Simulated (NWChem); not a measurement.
C₂H₅ClF₂Si; SMILES FC([SiH2]Cl)(F)C

```xyz
11

C     -1.1952    -1.2037     1.0340
C     -0.1175    -1.0459    -0.0001
F     -0.6690    -1.1588    -1.2443
F      0.7847    -2.0741     0.1220
Si     0.9412     0.5610     0.0499
Cl    -0.3232     2.1946    -0.0515
H     -1.9299    -0.3922     0.9413
H     -1.6985    -2.1693     0.8754
H     -0.7643    -1.1843     2.0447
H      1.8547     0.5640    -1.1209
H      1.6909     0.6128     1.3341
```
Atoms are numbered in this order, from 1.

Program: NWChem. Medium grid unless said otherwise, to which SCAN and Minnesota functionals are sensitive. The geometry was optimised at PBE0/def2-SVP. Total energies of different functionals are on different scales.

```
level                                 energy (Ha)  highest occupied level (eV)  orbital gap (eV)  dipole (D)
------------------------------------  -----------  ---------------------------  ----------------  ----------
PBE/def2-SVP                           -1027.5592                            …                 …        1.31
B3LYP/def2-SVP                         -1028.2286                        -8.17              8.27        1.43
TPSSh/def2-SVP                         -1028.2334                        -7.67              7.54        1.42
M06-2X/def2-SVP                        -1028.0594                        -9.82             10.92        1.54
BLYP/def2-SVP                          -1028.1161                        -6.73              6.30        1.29
LDA (Slater exchange, VWN5)/def2-SVP   -1023.5572                        -6.99              6.05        1.37
```

**Question.** Some entries are withheld; supply them.

**Answer.** 
- PBE/def2-SVP, highest occupied level (eV): -6.87
- PBE/def2-SVP, orbital gap (eV): 6.21
